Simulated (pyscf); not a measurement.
PySCF, gas phase, ωB97X-D3(BJ)/def2-SVP geometries.

Problem. For the elementary gas-phase step digermane (H₃Ge–GeH₃) + methyl (CH₃•) → •H₂Ge–GeH₃ + methane (CH₄) (doublet surface; Ge–H broken, C–H formed), what barrier and reaction energy does ωB97M-D3(BJ)/def2-TZVP give, measured from the separated reactants?

Solution. ΔE‡ = 4.2 kcal/mol, ΔE = -26.1 kcal/mol. Zero-point energy shifts the barrier by +0.5 kcal/mol. It is a hydrogen abstraction, with an imaginary mode of 537i cm⁻¹. One saddle was located; it need not be the lowest between these sides. The angle at the transferred H is 179°. Elements up to Kr have no core potential and no relativistic terms here.
